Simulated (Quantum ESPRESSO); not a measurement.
Quantum ESPRESSO 7.5, DFT, PBE, plane waves, PseudoDojo 0.5 standard norm-conserving PBE (local tails restored to the Coulomb form): fcc Al, atoms displaced (Al8), 8 atoms. Basis and mesh were picked for this test and aren't claimed converged.

| Item | Result |
|---|---|
| cell | 5.73, 5.73, 5.73 Å; 60, 60, 60° |
| distance to the nearest atom | 2.78 to 2.82 Å |
| task | scf |
| k mesh | 6×6×6 |
| ecutwfc | 40 Ry |
| ecutrho | 160 Ry |
| occupations | smearing |
| smearing | mv |
| degauss | 0.02 Ry |
| conv_thr | 8e-09 Ry |
| tprnfor | true |
| tstress | false |
| k-point pools (-nk) | 32 |
| mixing_mode | plain (default) |
| mixing_beta | 0.7 (default) |
| mixing_ndim | 8 (default) |
| k-points computed | 112 |
| bands | 16 |
| electrons | 24 |
| G-vectors of the density | 30731 |
| FFT grid | 45×45×45 |

Hardware: Intel Xeon 6 (Granite Rapids), 96 cores on 1 socket, 2 hardware threads a core, 3 L3 cache groups, 3 NUMA nodes.

Wall times, medians of two to five repeats, each run alone on the node (launch to exit). Unless noted, each process is bound to its own block of adjacent cores. The times hold for this build (conda-forge: Open MPI 5.0, OpenMP, OpenBLAS 0.3.34 (pthreads), FFTW, ScaLAPACK, ELPA). Scratch files lie in a memory file system.

All on 32 ranks. Base settings, kept where nothing else is said: diago_david_ndim = 2 (default), diagonalization = david (default), diago_rmm_ndim = 4 (default), diago_rmm_conv = false (default) (diago_thr_init not set). The candidates, on 32 cores each, agree within 1.0 meV/atom in energy, 10 meV/Å in forces (largest component):
A. the base settings
B. diagonalization = rmm-davidson, diago_rmm_ndim = 6
C. diago_david_ndim = 4
D. diago_thr_init = 1e-05
E. diagonalization = paro
F. diagonalization = rmm-davidson
G. diagonalization = rmm-davidson, diago_rmm_conv = true

Problem. Which choice gives the shortest wall time?

Solution. C (diago_david_ndim = 4), 4.8 s. At the other end E takes 2.5× as long.

```csv
candidate,wall time,repeats,SCF iterations
C,4.8 s,3 runs within 1 %,7
F,5.5 s,3 runs within 1 %,9
B,5.7 s,3 runs within 1 %,9
D,5.7 s,3 runs within 2 %,9
G,5.7 s,3 runs within 2 %,9
A,5.9 s,3 runs within 1 %,9
E,12 s,3 runs within 1 %,8
```

From the slowest to the fastest: The largest move is in the rest of the band solver (c_bands and wfcinit less FFTs, projectors and diagonalisation: overlaps, rotations, waiting): 4.8 s to 1.2 s.
